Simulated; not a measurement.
## TiAl3 in Fm-3m

Space group Fm-3m (No. 225); a = 6.3425 Å, b = 6.3425 Å, c = 6.3425 Å, α = 90.00°, β = 90.00°, γ = 90.00°

| atom | site | symmetry | x | y | z |
|---|---|---|---|---|---|
| Ti | 4a | m-3m | 0.0000 | 0.0000 | 0.0000 |
| Al | 4b | m-3m | 0.5000 | 0.5000 | 0.5000 |
| Al | 8c | -43m | 0.2500 | 0.2500 | 0.2500 |

Q: Decompose the zone-centre vibrations into irreducible representations and say which are IR or Raman active.

A: Point group m-3m, 4 atoms in the primitive cell, 12 modes. Γ = T2g + 3T1u. Acoustic: T1u. IR active: 2T1u. Raman active: T2g. Silent: none. (Labels as in phonopy's character tables, standard setting.)

Cell and atoms are relaxed ones (r2SCAN, not spin-polarised, no dispersion term). The cell is a decorated prototype, which may or may not be a known phase. Analysis: spglib and pymatgen, 0.01 Å.
